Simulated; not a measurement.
Related cells compared by their density of states at the Fermi level.

Cell A: ZnCu11Sb4S13 (I-4), 29 atoms in the cell; this is a cell whose start was taken from, or built on, an entry of a structure database, and that this text hasn't matched to a measured one; spin state with PBE: run without spin, k-point mesh 5×5×5 on the run's own vectors.
```yaml
crystal:
  lattice:
    - [-5.21538, 5.21538, 5.19698]
    - [5.21538, -5.21538, 5.19698]
    - [5.21538, 5.21538, -5.19698]
  atoms:
    - { symbol: Zn, position: [0.75000, 0.25000, 0.50000] }
    - { symbol: Cu, position: [0.25000, 0.75000, 0.50000] }
    - { symbol: Cu, position: [0.49630, 0.74654, 0.24757] }
    - { symbol: Cu, position: [0.49897, 0.24873, 0.75243] }
    - { symbol: Cu, position: [0.75127, 0.50370, 0.25024] }
    - { symbol: Cu, position: [0.25346, 0.50103, 0.74976] }
    - { symbol: Cu, position: [0.77821, 0.77821, 0.00000] }
    - { symbol: Cu, position: [0.22179, 0.22179, 0.00000] }
    - { symbol: Cu, position: [0.99773, 0.77914, 0.77688] }
    - { symbol: Cu, position: [0.00226, 0.22085, 0.22312] }
    - { symbol: Cu, position: [0.77915, 0.00227, 0.78141] }
    - { symbol: Cu, position: [0.22086, 0.99774, 0.21859] }
    - { symbol: Sb, position: [0.99887, 0.45916, 0.00459] }
    - { symbol: Sb, position: [0.00572, 0.00113, 0.46029] }
    - { symbol: Sb, position: [0.45457, 0.99428, 0.99541] }
    - { symbol: Sb, position: [0.54084, 0.54543, 0.53971] }
    - { symbol: S, position: [0.51964, 0.75007, 0.00047] }
    - { symbol: S, position: [0.48082, 0.48036, 0.23042] }
    - { symbol: S, position: [0.74960, 0.51918, 0.99953] }
    - { symbol: S, position: [0.24993, 0.25040, 0.76958] }
    - { symbol: S, position: [0.00009, 0.75066, 0.51958] }
    - { symbol: S, position: [0.76763, 0.24844, 0.24422] }
    - { symbol: S, position: [0.00422, 0.52341, 0.75578] }
    - { symbol: S, position: [0.23108, 0.48051, 0.48042] }
    - { symbol: S, position: [0.51949, 0.99991, 0.75057] }
    - { symbol: S, position: [0.47659, 0.23237, 0.48081] }
    - { symbol: S, position: [0.75156, 0.99578, 0.51919] }
    - { symbol: S, position: [0.24934, 0.76892, 0.24943] }
    - { symbol: S, position: [0.00000, 0.00000, 0.00000] }
```

Cell B: Zn2Cu10Sb4S13 (I-42m), 29 atoms in the cell; this is a cell whose start was taken from, or built on, an entry of a structure database, and that this text hasn't matched to a measured one; spin state with PBE: run without spin, k-point mesh 5×5×5 on the run's own vectors.
```
CELL_PARAMETERS angstrom
     -5.22236     5.22236     5.21782
      5.22236    -5.22236     5.21782
      5.22236     5.22236    -5.21782
ATOMIC_POSITIONS crystal
  Zn 0.75000 0.25000 0.50000
  Zn 0.25000 0.75000 0.50000
  Cu 0.50000 0.74842 0.24842
  Cu 0.50000 0.25158 0.75158
  Cu 0.74842 0.50000 0.24842
  Cu 0.25158 0.50000 0.75158
  Cu 0.77977 0.77977 0.00000
  Cu 0.22023 0.22023 0.00000
  Cu 0.00000 0.77958 0.77958
  Cu 0.00000 0.22042 0.22042
  Cu 0.77958 0.00000 0.77958
  Cu 0.22042 0.00000 0.22042
  Sb 0.99161 0.45552 0.00000
  Sb 0.00839 0.00839 0.46391
  Sb 0.45552 0.99161 0.00000
  Sb 0.54448 0.54448 0.53609
  S  0.52072 0.74879 0.00000
  S  0.47928 0.47928 0.22807
  S  0.74879 0.52072 0.00000
  S  0.25121 0.25121 0.77193
  S  0.99583 0.75164 0.51926
  S  0.76762 0.24836 0.24420
  S  0.00417 0.52342 0.75580
  S  0.23238 0.47658 0.48074
  S  0.52342 0.00417 0.75580
  S  0.47658 0.23238 0.48074
  S  0.75164 0.99583 0.51926
  S  0.24836 0.76762 0.24420
  S  0.00000 0.00000 0.00000
```

Computed with an electronic-structure code (plane waves, PAW), the program's default PAW set, cutoff 500 eV. The structures are at rest with PBE; other levels are single points on them. Neutral cells; Fermi-Dirac smearing of at most 0.05 eV in the solids, energies taken to zero width. The lattices are those relaxed with PBE, so at other levels the solids can be strained. Larger cells are relaxed from a start prepared with the learned potential CHGNet, on a coarser mesh till forces fall under 0.03 eV/Å, which some starts already meet. No structure search was made; lower ones may exist. The runs are scalar-relativistic, without spin-orbit coupling. No Hubbard U is applied. A dispersion term ran beside these levels; it doesn't touch the electrons. Both spins, broadened by a Gaussian of 0.2 eV on the run's mesh.

Q: What does r2SCAN give for the density of states at the Fermi level of each cell (states/eV per atom)?

A: 
```csv
system,r2SCAN
A,0.48
B,0 (gapped)
```

With r2SCAN the value of A exceeds that of B by 0.48 states/eV per atom.

The program is an electronic-structure code.
